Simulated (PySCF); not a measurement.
Computed with PBE-D3(BJ)/def2-TZVP // BP86-D3(BJ)/def2-SVP (PySCF). Isolated molecules, 0 K electronic values unless said otherwise. One relaxed conformer stands for a flexible species; it need not be the lowest. 

Reference species: [Sc(F)3] (neutral, multiplicity 1).

| Quantity | Value |
|---|---|
| charge on the central atom (meta-Löwdin) | 1.44 e |
| charge on the central atom (Mulliken) | 1.36 e |
| coordination number | 3 |
| HOMO–LUMO gap | 5.70 eV |

Changed species: [Sc(F)2(NH2)] (1 of 3 F replaced by NH2; the reference has 0 of 3 F replaced by NH2).

Problem. Predict the effect on the charge on the central atom (meta-Löwdin), charge on the central atom (Mulliken), coordination number and HOMO–LUMO gap.

Solution. the charge on the central atom (meta-Löwdin) falls by 0.13 e, to 1.31 e; the charge on the central atom (Mulliken) falls by 0.07 e, to 1.29 e; the coordination number hardly moves; the HOMO–LUMO gap decreases by 2.32 eV, to 3.38 eV.
